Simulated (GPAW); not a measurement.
Worked example: self-consistent single point of K3Sr (P1, 4 atoms in the cell) in GPAW

Computed with LDA (Perdew-Wang 92), GPAW PAW datasets LDA (gpaw-data 1.0.1) (plane waves; GPAW).

Input:

```python
from ase import Atoms
from ase.units import GPa
from gpaw import GPAW, PW

atoms = Atoms(['K', 'K', 'K', 'Sr'],
              cell=[[0.000000, 5.165855, 5.165855],
                    [5.165855, 0.000000, 5.165855],
                    [5.165855, 5.165855, 0.000000]],
              scaled_positions=[[0.253186, 0.255559, 0.240530],
                                [0.739594, 0.761018, 0.746976],
                                [0.492039, 0.500835, 0.502932],
                                [0.015182, -0.017412, 0.009563]],
              pbc=True)

calc = GPAW(mode=PW(600),
            xc='LDA',
            kpts=(3, 3, 3),
            occupations={'name': 'methfessel-paxton', 'width': 0.1, 'order': 0},
            nbands=-12,
            symmetry={'symmorphic': False, 'tolerance': 0.0005},
            maxiter=100)

atoms.calc = calc

energy = atoms.get_potential_energy()
print('Energy (eV):', round(energy, 6))
forces = atoms.get_forces()
print('Forces (eV/Ang):')
print(forces.round(5))
stress = atoms.get_stress()
print('Stress (GPa, Voigt):', (stress / GPa).round(4))
```

Log, with long lists cut:

```
Input parameters:
  kpts: [3 3 3]
  maxiter: 100
  mode: {ecut: 600.0,
         name: pw}
  nbands: -12
  occupations: {name: methfessel-paxton,
                order: 0,
                width: 0.1}
  symmetry: {symmorphic: False,
             tolerance: 0.0005}

species:
  K:
    name: Potassium
    Z: 19.0
    valence: 9
    core: 10
    charge: 0.0
    file: K.LDA.gz

    # Using partial waves for K as LCAO basis

  Sr:
    name: Strontium
    Z: 38.0
    valence: 10
    core: 28
    charge: 0.0
    file: Sr.LDA.gz

    # Using partial waves for Sr as LCAO basis

Reference energy: -135418.745020  # eV

Spin-paired calculation

Convergence criteria:
 Maximum [total energy] change in last 3 cyles: 0.0005 eV / valence electron
 Maximum integral of absolute [dens]ity change: 0.0001 electrons / valence electron
 Maximum integral of absolute [eigenst]ate change: 4e-08 eV^2 / valence electron
 Maximum number of scf [iter]ations: 100

Symmetries present (total): 1
Symmetries with fractional translations: 0
27 k-points: 3 x 3 x 3 Monkhorst-Pack grid
14 k-points in the irreducible part of the Brillouin zone
       k-points in crystal coordinates                weights
   0:     0.00000000    0.00000000    0.00000000          1/27
   1:     0.00000000    0.00000000    0.33333333          2/27
   2:     0.00000000    0.33333333   -0.33333333          2/27
   [... 7 lines left out ...]
          ...
  13:     0.33333333    0.33333333    0.33333333          2/27

Wave functions: Plane wave expansion
  Cutoff energy: 600.000 eV
  Number of coefficients (min, max): 9196, 9257
  Pulay-stress correction: 0.000000 eV/Ang^3 (de/decut=0.000000)

Occupation numbers: Methfessel-Paxton:
  width: 0.1000  # eV
  order: 0

Eigensolver

Densities:
  Coarse grid: 42*42*42 grid
  Fine grid: 84*84*84 grid
  Total Charge: 0.000000

Density mixing:
  Method: separate
  Backend: pulay
  Linear mixing parameter: 0.05
  old densities: 5
  Damping of long wavelength oscillations: 50

Hamiltonian:
  XC and Coulomb potentials evaluated on a 84*84*84 grid
  External potential:
    NoExternalPotential

Number of atoms: 4
Number of atomic orbitals: 20
Number of bands in calculation: 30
Number of valence electrons: 37
Bands to converge: occupied

Density initialized from atomic densities
  20 bands from LCAO basis set
  10 bands from random numbers

Atomic positions and initial magnetic moments

Positions:
   0 K      2.562724    2.550465    2.628103    ( 0.0000,  0.0000,  0.0000)
   1 K      7.790078    7.679405    7.751944    ( 0.0000,  0.0000,  0.0000)
   2 K      5.185315    5.139876    5.129043    ( 0.0000,  0.0000,  0.0000)
   3 Sr    -0.040547    0.127829   -0.011520    ( 0.0000,  0.0000,  0.0000)

Unit cell:
           periodic     x           y           z      points  spacing
  1. axis:    yes    0.000000    5.165855    5.165855    42     0.1420
  2. axis:    yes    5.165855    0.000000    5.165855    42     0.1420
  3. axis:    yes    5.165855    5.165855    0.000000    42     0.1420

  Lengths:   7.305622   7.305622   7.305622
  Angles:   60.000000  60.000000  60.000000

Effective grid spacing dv^(1/3) = 0.1550

     iter     time        total  log10-change:
                         energy   eigst   dens
iter:   1 --:--:--    -6.157743
iter:   2 --:--:--    -6.128045   -1.57  -1.39
iter:   3 --:--:--    -5.612302   -1.50  -1.43
iter:   4 --:--:--    -5.598852   -2.12  -1.71
iter:   5 --:--:--    -5.629563   -2.50  -1.83
iter:   6 --:--:--    -5.599073   -2.87  -2.12
iter:   7 --:--:--    -5.598797   -4.03  -2.81
iter:   8 --:--:--    -5.598807c  -4.84  -3.08
iter:   9 --:--:--    -5.598740c  -4.67  -3.20
iter:  10 --:--:--    -5.598676c  -5.36  -3.32
iter:  11 --:--:--    -5.598674c  -7.05  -3.89
iter:  12 --:--:--    -5.598673c  -7.14  -4.09c
iter:  13 --:--:--    -5.598672c  -7.22  -4.21c
iter:  14 --:--:--    -5.598672c  -8.35c -4.29c

Converged after 14 iterations.

Dipole moment: (1.497964, -4.988458, 0.472059) |e|*Ang

Energy contributions relative to reference atoms: (reference = -135418.745020)

Kinetic:        -14.929188
Potential:      +16.981422
External:        +0.000000
XC:              -5.577118
Entropy (-ST):   -0.018327
Local:           -2.064625
SIC:             +0.000000
--------------------------
Free energy:     -5.607835
Extrapolated:    -5.598672

Showing only first 2 kpts
 Kpt  Band  Eigenvalues  Occupancy
  0    16     -1.28308    2.00000
  0    17      2.13481    0.00000
  0    18      2.13543    0.00000
  0    19      2.13844    0.00000

  1    16     -0.76336    2.00000
  1    17      0.78363    2.00000
  1    18      2.05412    0.00000
  1    19      2.06144    0.00000

Fermi level: 1.43678

No gap
No difference between direct/indirect transitions
Energy (eV): -5.598672

Forces in eV/Ang:
  0 K    -0.00215    0.04949   -0.03399
  1 K    -0.02875    0.06648   -0.00458
  2 K    -0.00261   -0.01064    0.02251
  3 Sr    0.03284   -0.10383    0.01619

Stress tensor:
     0.003712     0.000084     0.000026
     0.000084     0.003794    -0.000016
     0.000026    -0.000016     0.003721
Stress (GPa, Voigt): [ 0.5947  0.6078  0.5961 -0.0026  0.0041  0.0135]
```

The run converged in 14 iterations. GPAW prints stress with tension positive.

The starting cell comes from a database of computed structures (which also holds hypothetical and non-ambient phases and stackings), without a prior relaxation at this level. Its atoms were displaced at random from the sites of space group no. 225.

Cost on one core of a shared machine: roughly 60 s.
